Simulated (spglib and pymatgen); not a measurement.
Simulated powder pattern, Cu Kα1, λ = 1.54056 Å (kinematic, ideal powder, no thermal factors, no anomalous dispersion; the 14 strongest lines at most, above 1 %, up to 2θ = 90°):

| 2θ (°) | I/Imax (%) |
|---|---|
| 24.23 | 14 |
| 34.53 | 100 |
| 42.63 | 4.2 |
| 49.63 | 18 |
| 55.97 | 5.7 |
| 61.86 | 36 |
| 72.81 | 11 |
| 78.03 | 2.9 |
| 83.15 | 15 |
| 88.21 | 1.8 |

Problem. Which structure gives this pattern?
(A) NdZn, Pm-3m (No. 221), a = b = c = 3.6708 Å, α = β = γ = 90.00°
(B) ZnS, P3m1 (No. 156), a = b = 3.8051 Å, c = 24.9159 Å, α = β = 90.00°, γ = 120.00°
(C) ZnSe, F-43m (No. 216), a = b = c = 5.6649 Å, α = β = γ = 90.00°
(D) ZnS, F-43m (No. 216), a = b = c = 5.3874 Å, α = β = γ = 90.00°

Solution. A, NdZn, Pm-3m (No. 221), a = b = c = 3.6708 Å, α = β = γ = 90.00°

Other candidates: ZnSe, DFT-relaxed, Materials Project mp-1190; ZnS, DFT-relaxed, Materials Project mp-556395; ZnS, DFT-relaxed, Materials Project mp-10695.

Coordinates from mp-1053 of the Materials Project (computed, not measured). Analysis: spglib and pymatgen, 0.01 Å.
